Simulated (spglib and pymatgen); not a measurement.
An unreduced description of a crystal follows.

```cif
data_Ce4Ge6Rh2
_chemical_formula_sum 'Ce4 Ge6 Rh2'
_space_group_name_H-M_alt 'P 1'
_space_group_IT_number 1
_cell_length_a 8.35466
_cell_length_b 9.43492
_cell_length_c 9.43492
_cell_angle_alpha 129.937
_cell_angle_beta 61.240
_cell_angle_gamma 152.314
loop_
_space_group_symop_operation_xyz
  'x, y, z'
loop_
_atom_site_label
_atom_site_type_symbol
_atom_site_fract_x
_atom_site_fract_y
_atom_site_fract_z
_atom_site_occupancy
Ce1 Ce 0.18441 0.60227 0.17431 1
Ce2 Ce 0.17075 0.34544 0.41748 1
Ce3 Ce 0.17075 0.84544 0.91748 1
Ce4 Ce 0.18441 0.10227 0.67431 1
Ge1 Ge 0.84718 0.93365 0.00569 1
Ge2 Ge 0.84718 0.43365 0.50569 1
Ge3 Ge 0.50891 0.26452 0.33656 1
Ge4 Ge 0.50891 0.76452 0.83656 1
Ge5 Ge 0.84064 0.18038 0.75242 1
Ge6 Ge 0.84064 0.68038 0.25242 1
Rh1 Rh 0.50529 0.51271 0.08475 1
Rh2 Rh 0.50529 0.01271 0.58475 1
```

Find the space group, the conventional cell and the occupied Wyckoff positions.

Orthorhombic, point group mm2, Pearson symbol oP6; the primitive cell holds 6 atoms. Sites, in one of the equivalent choices of origin:

Space group Pmm2 (No. 25); a = 3.9921 Å, b = 4.3838 Å, c = 7.3392 Å, α = β = γ = 90.00°

```csv
atom,site,symmetry,x,y,z
Ce,1b,mm2,0.0000,0.5000,0.0082
Ce,1a,mm2,0.0000,0.0000,0.4945
Ge,1c,mm2,0.5000,0.0000,0.8327
Ge,1c,mm2,0.5000,0.0000,0.1710
Ge,1d,mm2,0.5000,0.5000,0.6644
Rh,1d,mm2,0.5000,0.5000,0.3291
```

The structure is the DFT-relaxed one (GGA, GGA+U or r2SCAN) of Materials Project entry mp-1226813. By spglib and pymatgen, symprec 0.01 Å.
